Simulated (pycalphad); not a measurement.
# Effect of Sn content in Zn-Sn

CALPHAD calculation (pycalphad, COST 507 light-alloy database (1999)), 1 atm. The data set is of 1999 and partly superseded. Amounts are mole fractions of atoms.

| alloy | liquidus (°C) | first solid | solidus (°C) | phases at 152 °C |
|---|---|---|---|---|
| Zn-0.26Sn (at.%) | 418 | hcp (Zn) | 199 | hcp (Zn) 1.00, bct (Sn) under 0.01 |
| Zn-0.51Sn (at.%) | 417 | hcp (Zn) | 199 | hcp (Zn) 1.00, bct (Sn) under 0.01 |
| Zn-1.02Sn (at.%) | 414 | hcp (Zn) | 199 | hcp (Zn) 0.99, bct (Sn) 0.01 |
| Zn-2.04Sn (at.%) | 410 | hcp (Zn) | 199 | hcp (Zn) 0.98, bct (Sn) 0.02 |
| Zn-4.08Sn (at.%) | ? | hcp (Zn) | 199 | ? |

Question: Fill in the missing entries.

Answer: 
- Zn-4.08Sn (at.%), liquidus (°C): 402
- Zn-4.08Sn (at.%), phases at 152 °C: hcp (Zn) 0.96, bct (Sn) 0.04
